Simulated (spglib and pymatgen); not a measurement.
Simulated powder pattern, Cu Kα1, λ = 1.54056 Å (kinematic, ideal powder, no thermal factors, no anomalous dispersion; the 14 strongest lines at most, above 1 %, up to 2θ = 90°):

```tsv
2θ (°)	I/Imax (%)
12.80	25
15.59	37
19.01	20
22.92	44
24.36	24
25.31	62
28.24	35
29.06	29
30.26	100
31.32	42
31.41	24
31.49	35
42.73	23
50.14	23
```

Question: To which candidate does the pattern belong?
A. NaFe2(MoO4)3, P-1 (No. 2), a = 7.0653 Å, b = 7.0670 Å, c = 11.3554 Å, α = 80.05°, β = 84.03°, γ = 80.89°
B. Na3Fe2(MoO4)3, C2/c (No. 15), a = 12.4207 Å, b = 13.8186 Å, c = 7.3242 Å, α = γ = 90.00°, β = 113.90°
C. NaFe7(PO4)6, P-1 (No. 2), a = 6.4825 Å, b = 8.0961 Å, c = 9.4884 Å, α = 105.39°, β = 108.24°, γ = 101.44°
D. NaZnMoO5, Pna2₁ (No. 33), a = 7.9644 Å, b = 9.4141 Å, c = 6.2235 Å, α = β = γ = 90.00°

Answer: B, Na3Fe2(MoO4)3, C2/c (No. 15), a = 12.4207 Å, b = 13.8186 Å, c = 7.3242 Å, α = γ = 90.00°, β = 113.90°

Other candidates: NaFe2(MoO4)3, DFT-relaxed, Materials Project mp-555752; NaFe7(PO4)6, DFT-relaxed, Materials Project mp-1205097; NaZnMoO5, DFT-relaxed, Materials Project mp-727688.

The structure is the DFT-relaxed one (GGA, GGA+U or r2SCAN) of Materials Project entry mp-542274. Analysis: spglib and pymatgen, 0.01 Å.
